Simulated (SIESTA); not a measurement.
Worked example: self-consistent single point of PdIn (Pm-3m, 2 atoms in the cell) in SIESTA

Method: GGA PBE, numerical atomic orbitals DZP, PseudoDojo PBE standard norm-conserving potentials (rewritten from UPF to PSML) (SIESTA).

Input as run:

```
# files in the folder: In.psml Pd.psml (PseudoDojo PBE standard)
SystemName  PdIn
SystemLabel pdin

NumberOfAtoms                2
NumberOfSpecies              2
%block ChemicalSpeciesLabel
  1 49 In
  2 46 Pd
%endblock ChemicalSpeciesLabel
LatticeConstant              1.0 Ang
%block LatticeVectors
     3.281525000    0.000000000    0.000000000
     0.000000000    3.281525000    0.000000000
     0.000000000    0.000000000    3.281525000
%endblock LatticeVectors
AtomicCoordinatesFormat      Fractional
%block AtomicCoordinatesAndAtomicSpecies
     0.500000000    0.500000000    0.500000000  1
     0.000000000    0.000000000    0.000000000  2
%endblock AtomicCoordinatesAndAtomicSpecies

XC.functional                GGA
XC.authors                   PBE
PAO.BasisSize                DZP
PAO.EnergyShift              0.01 Ry
MeshCutoff                   300 Ry
%block kgrid.MonkhorstPack
   13   0   0  0.0
    0  13   0  0.0
    0   0  13  0.0
%endblock kgrid.MonkhorstPack
OccupationFunction           FD
ElectronicTemperature        136.0 meV

MaxSCFIterations             150
SCF.Mixer.Method             Pulay
SCF.Mixer.Weight             0.2
SCF.Mixer.History            6
SCF.DM.Tolerance             1.0E-05
Diag.ParallelOverK           true
WriteForces                  true
```

Log, with long lists cut:

```
reinit: Reading from file input.fdf

reinit: System Name: PdIn
reinit: System Label: pdin

coor:   Atomic-coordinates input format  =     Fractional

siesta: Atomic coordinates (Bohr) and species
siesta:      3.10059   3.10059   3.10059  1        1
siesta:      0.00000   0.00000   0.00000  2        2

siesta: System type = bulk

initatomlists: Number of atoms, orbitals, and projectors:      2    37    36

siesta: ******************** Simulation parameters ****************************
redata: Spin configuration                          = none
redata: Time-Reversal Symmetry                      = T
redata: Number of Atomic Species                    =        2
redata: Mesh Cutoff                                 =   300.0000 Ry
redata: Net charge of the system                    =     0.0000 |e|
redata: Min. number of SCF Iter                     =        0
redata: Max. number of SCF Iter                     =      150
redata: SCF convergence failure will abort job
redata: SCF mix quantity                            = Hamiltonian
redata: Mix DM or H after convergence               =   F
redata: Recompute H after scf cycle                 =   F
redata: Mix DM in first SCF step                    =   T
redata: No kicks to SCF
redata: DM Mixing Weight for Kicks                  =     0.5000
redata: Require Harris convergence for SCF          =   F
redata: Harris energy tolerance for SCF             =     0.000100 eV
redata: Require DM convergence for SCF              =   T
redata: DM tolerance for SCF                        =     0.000010
redata: Require EDM convergence for SCF             =   F
redata: EDM tolerance for SCF                       =     0.001000 eV
redata: Require H convergence for SCF               =   T
redata: Hamiltonian tolerance for SCF               =     0.001000 eV
redata: Require (free) Energy convergence for SCF   =   F
redata: (free) Energy tolerance for SCF             =     0.000100 eV
redata: Using DFT-D3 dispersion                     =   F
redata: Using Saved Data (generic)                  =   F
redata: Method of Calculation                       = Diagonalization
redata: Electronic Temperature                      =  1578.2145 K
redata: Number of TDED substeps                     =        3
redata: Dynamics option                             = Single-point calculation
redata: Save all siesta data in one NC              =   F
redata: ***********************************************************************

%block SCF.Mixers
  Pulay
%endblock SCF.Mixers

%block SCF.Mixer.Pulay
  # Mixing method
  method pulay
  variant stable

  # Mixing options
  weight 0.2000
  weight.linear 0.2000
  history 6
%endblock SCF.Mixer.Pulay

DM_history_depth set to one: no extrapolation allowed by default for geometry relaxation
Size of DM history Fstack: 1
Total number of electrons:    31.000000
Total ionic charge:    31.000000

* ProcessorY, Blocksize:    1  38

* Orbital distribution balance (max,min):    37    37

 Kpoints in:         1183 . Kpoints trimmed:         1099

siesta: k-grid: Number of k-points = 1099
siesta: k-points from Monkhorst-Pack grid
siesta: k-cutoff (effective) =    21.330 Ang
siesta: k-point supercell and displacements
siesta: k-grid:    13     0     0      0.000
siesta: k-grid:     0    13     0      0.000
siesta: k-grid:     0     0    13      0.000

diag: Algorithm                                     = D&C
diag: Parallel over k                               =   F
diag: Use parallel 2D distribution                  =   F
diag: Parallel block-size                           = 38
diag: Parallel distribution                         =     1 x     1
diag: Used triangular part                          = Lower
diag: Absolute tolerance                            =  0.100E-15
diag: Orthogonalization factor                      =  0.100E-05
diag: Memory factor                                 =  1.0000

superc: Internal auxiliary supercell:     5 x     5 x     5  =     125
superc: Number of atoms, orbitals, and projectors:    250   4625   4500

                        Single-point calculation

superc: Internal auxiliary supercell:     5 x     5 x     5  =     125
superc: Number of atoms, orbitals, and projectors:    250   4625   4500

outcell: Unit cell vectors (Ang):
        3.281525    0.000000    0.000000
        0.000000    3.281525    0.000000
        0.000000    0.000000    3.281525

outcell: Cell vector modules (Ang)   :    3.281525    3.281525    3.281525
outcell: Cell angles (23,13,12) (deg):     90.0000     90.0000     90.0000
outcell: Cell volume (Ang**3)        :     35.3368
new_DM -- step:     1
Initializing Density Matrix...

Attempting to read DM from file... Failed...
DM filled with atomic data:

InitMesh: MESH = 36 x 36 x 36 = 46656
InitMesh: Mesh cutoff (required, used) =   300.000   332.626 Ry

stepf: Fermi-Dirac step function

        iscf     Eharris(eV)        E_KS(eV)     FreeEng(eV)     dDmax    Ef(eV) dHmax(eV)
   scf:    1    -5486.501628    -5493.742257    -5493.778890  1.058079 -3.931151  4.817823
   scf:    2    -5494.359270    -5494.083779    -5494.122671  0.102333 -3.895888  3.001110
   scf:    3    -5494.364507    -5494.239449    -5494.280850  0.103857 -3.939324  1.235516
   scf:    4    -5494.297678    -5494.275868    -5494.318716  0.079731 -4.040184  0.020940
   scf:    5    -5494.274806    -5494.275491    -5494.318529  0.004172 -4.040607  0.094385
   scf:    6    -5494.276046    -5494.275824    -5494.318755  0.002059 -4.047489  0.018171
   scf:    7    -5494.275890    -5494.275859    -5494.318763  0.000279 -4.048693  0.004354
   scf:    8    -5494.275874    -5494.275867    -5494.318764  0.000251 -4.049178  0.000712
   scf:    9    -5494.275865    -5494.275866    -5494.318764  0.000059 -4.049107  0.000117
   scf:   10    -5494.275867    -5494.275866    -5494.318764  0.000008 -4.049107  0.000000

SCF Convergence by DM+H criterion
max |DM_out - DM_in|         :     0.0000078265
max |H_out - H_in|      (eV) :     0.0000001413
SCF cycle converged after 10 iterations

Using DM_out to compute the final energy and forces

siesta: E_KS(eV) =            -5494.2759

siesta: E_KS - E_eggbox =     -5494.2759

siesta: Atomic forces (eV/Ang):
     1    0.000000    0.000000    0.000000
     2    0.000000    0.000000   -0.000000
   Tot    0.000000    0.000000   -0.000000
   Max    0.000000
   Res    0.000000    sqrt( Sum f_i^2 / 3N )
   Max    0.000000    constrained

Stress tensor Voigt[x,y,z,yz,xz,xy] (kbar):      -24.93      -24.93      -24.93       -0.00       -0.00        0.00
(Free)E + p*V (eV/cell)    -5493.7689
Target enthalpy (eV/cell)    -5494.3188

siesta: Program's energy decomposition (eV):
siesta: Ebs     =      -793.572473
siesta: Eions   =      7165.721259
siesta: Ena     =       763.642166
siesta: Ekin    =      2375.893073
siesta: Enl     =      -367.844497
siesta: Eso     =         0.000000
siesta: Edftu   =         0.000000
siesta: DEna    =        21.745558
siesta: DUscf   =         0.564661
siesta: DUext   =         0.000000
siesta: Ex      =     -1056.611224
siesta: Ec      =       -65.944344
siesta: Exc     =     -1122.555567
siesta: Eharris =     -5494.275867
siesta: Etot    =     -5494.275866
siesta: FreeEng =     -5494.318764

siesta: Stress tensor (static) (eV/Ang**3):
siesta:    -0.015560    0.000000   -0.000000
siesta:     0.000000   -0.015560   -0.000000
siesta:    -0.000000   -0.000000   -0.015560

siesta: Cell volume =         35.336795 Ang**3

siesta: Pressure (static):
siesta:                Solid            Molecule  Units
siesta:           0.00016947          0.00016947  Ry/Bohr**3
siesta:           0.01556034          0.01556034  eV/Ang**3
siesta:          24.93040717         24.93040717  kBar
```

The run converged in 10 iterations.

The starting cell has typed, rounded lattice constants, without a prior relaxation at this level. Its lattice was rescaled by a random factor within 2.5 % of one. Spin polarisation is off. Values carry the incompleteness of an atom-centred basis.

Cost on one core of a shared machine: roughly 60 s.
